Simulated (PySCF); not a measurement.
Gas-phase reaction: 2 AlCl₂OH → AlCl₃.H₂O + O + Al + Cl

Computed with PySCF (xtb for GFN2) and rigid-rotor harmonic-oscillator thermochemistry at 1 bar. † marks an energy on the PBE0/def2-TZVP geometry and frequencies; other levels use their own. MP2 freezes the core. Open shells (unrestricted): O (multiplicity 3, electronic degeneracy 9), Al (multiplicity 2, electronic degeneracy 6), Cl (multiplicity 2, electronic degeneracy 6); the rest are closed-shell singlets. GFN2 has no spin-polarisation term. Spin-orbit splitting is ignored; it lowers the true energy and changes the entropy of O, Al, Cl. Adducts (AlCl₃.H₂O) have no counterpoise correction, and HF, PBE, BLYP, B3LYP and PBE0 lack dispersion. AlCl₂OH, AlCl₃.H₂O: computed as isolated molecules; such fragments, hydroxides, amides, oligomers or adducts are transient or little studied in the gas. MP2 isn't extrapolated to the basis-set limit; its ΔH°(298 K) is 1154.0 kJ in def2-SVP and 1247.6 kJ in def2-TZVPP. The harmonic model lacks anharmonicity and excited electronic states, which grow with temperature; levels with a mode under 35 cm⁻¹ are left out. Soft modes under 120 cm⁻¹ make the harmonic entropy rough for AlCl₃.H₂O. Warning, point group unlike the PBE0 one: AlCl₂OH (GFN2-xTB).

| level | ΔE electronic, kJ | ΔH°(298 K), kJ | ΔS°(298 K), J/K | ΔG°(600 K), kJ |
|---|---|---|---|---|
| BLYP/def2-TZVP† | 1190 | 1188 | 226 | 1051 |
| GFN2-xTB | 1859 | 1853 | 247 | 1704 |
| HF/def2-TZVP† | 875 | 873 | 226 | 737 |
| MP2/def2-SVP† | 1156 | 1154 | 226 | 1017 |
| ωB97X-V/def2-TZVP† | 1209 | 1207 | 226 | 1070 |
ΔH° is lowest at HF/def2-TZVP† and highest at GFN2-xTB. No reference value is set beside these.
